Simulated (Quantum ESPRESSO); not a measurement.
```
CELL_PARAMETERS angstrom
      4.46530     0.00000     0.00000
      0.00000     4.46530     0.00000
      0.00000     0.00000     6.95544
ATOMIC_POSITIONS crystal
  K  0.50000 0.50000 0.50000
  Na 0.00000 0.00000 0.00000
  I  0.50000 0.50000 0.00000
  Cl 0.00000 0.00000 0.50000
```
The cell was made here from a computed Materials Project entry: strained by +2 % along the unique axis and by -1 % across it, atoms relaxed (PBE without dispersion, pw.x of a modified build of Quantum ESPRESSO, symmetry kept). The parent is KNaICl in P4/mmm; whether this form has been observed was not checked. Stability against distortions was not tested.

A lattice sum over point charges, one formal value an element (K +1, Na +1, I -1, Cl -1), with no Sternheimer factor, costs far less than a self-consistent run. Taken along the main axis of each site's self-consistent tensor, it gives:

```tsv
site	V along that axis, point charges (a.u.)
K (atom 1)	0.005
Na (atom 2)	0.005
I (atom 3)	-0.005
Cl (atom 4)	-0.005
```

Q: How do the values of the PAW reconstruction of the field gradient on a scalar-relativistic PBE ground state (Quantum ESPRESSO, JTH datasets) compare?

A: 
```csv
site,"Vzz, PAW (a.u.)",PAW over point charges
K,0.116,25
Na,0.074,16
I,-0.771,170
Cl,0.151,-33
```
Along that axis the sign differs on Cl.  Cores are frozen. Against all-electron runs on small test molecules, this scheme's |Vzz| missed by +10 % on K, −3 to −9 % on Cl. Na, I had no test against all-electron runs. Spin–orbit coupling is left out, a limit on I.
